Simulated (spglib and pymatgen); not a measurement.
Ta₃B₂Ru₅ in P4/mbm

Space group P4/mbm (No. 127); a = b = 9.407 Å, c = 2.997 Å, α = β = γ = 90.00°

| atom | site | symmetry | x | y | z |
|---|---|---|---|---|---|
| Ta | 4g | m.2m | 0.1762 | 0.3238 | 0.0000 |
| Ta | 2a | 4/m.. | 0.0000 | 0.0000 | 0.0000 |
| B | 4g | m.2m | 0.3787 | 0.1213 | 0.0000 |
| Ru | 8j | m.. | 0.2183 | 0.0713 | 0.5000 |
| Ru | 2c | m.mm | 0.0000 | 0.5000 | 0.5000 |

All Ta atoms are moved by 0.15 Å along [100], the rest is kept.

Task: Give the symmetry of the changed crystal and its independent sites.

Result: Orthorhombic, point group mm2 (order 4, from 16), Pearson symbol oP20. Geometry alone; nothing is said of energy. Sites in one of the equivalent settings:

Space group Pmc2₁ (No. 26); a = 2.997 Å, b = c = 9.407 Å, α = β = γ = 90.00°

```csv
atom,site,symmetry,x,y,z
Ta,2a,m..,0.0000,0.0738,0.8397
Ta,2a,m..,0.0000,0.4262,0.1922
Ta,2a,m..,0.0000,0.2500,0.5159
B,2a,m..,0.0000,0.1287,0.1214
B,2a,m..,0.0000,0.6287,0.3787
Ru,2b,m..,0.5000,0.0317,0.5713
Ru,2b,m..,0.5000,0.4683,0.4287
Ru,2b,m..,0.5000,0.1787,0.2817
Ru,2b,m..,0.5000,0.6787,0.2183
Ru,2b,m..,0.5000,0.7500,0.5000
```

Structure: Materials Project mp-1188194, relaxed with DFT. (spglib and pymatgen; tolerance 0.01 Å.)
